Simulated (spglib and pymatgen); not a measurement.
Space group Pm-3m (No. 221); a = 3.545 Å, b = 3.545 Å, c = 3.545 Å, α = 90.00°, β = 90.00°, γ = 90.00°

```tsv
atom	site	symmetry	x	y	z
Dy	1a	m-3m	0.0000	0.0000	0.0000
Zn	1b	m-3m	0.5000	0.5000	0.5000
```

In a 2×2×2 supercell of the conventional cell, repeated periodically, the Dy atom at (0.0000, 0.0000, 0.0000) of the first cell is replaced by Sc; no atom relaxes.

Question: What space group results, and how do the sites split?

Answer: Cubic, point group m-3m (order 48, from 48), Pearson symbol cP16. (No energy is implied.) Sites in one of the equivalent settings:

Space group Pm-3m (No. 221); a = 7.090 Å, b = 7.090 Å, c = 7.090 Å, α = 90.00°, β = 90.00°, γ = 90.00°

| atom | site | symmetry | x | y | z |
|---|---|---|---|---|---|
| Sc | 1a | m-3m | 0.0000 | 0.0000 | 0.0000 |
| Dy | 3d | 4/mm.m | 0.0000 | 0.0000 | 0.5000 |
| Dy | 3c | 4/mm.m | 0.0000 | 0.5000 | 0.5000 |
| Dy | 1b | m-3m | 0.5000 | 0.5000 | 0.5000 |
| Zn | 8g | .3m | 0.2500 | 0.2500 | 0.2500 |

The structure is the DFT-relaxed one (GGA, GGA+U or r2SCAN) of Materials Project entry mp-2303. Worked out with spglib and pymatgen to 0.01 Å.
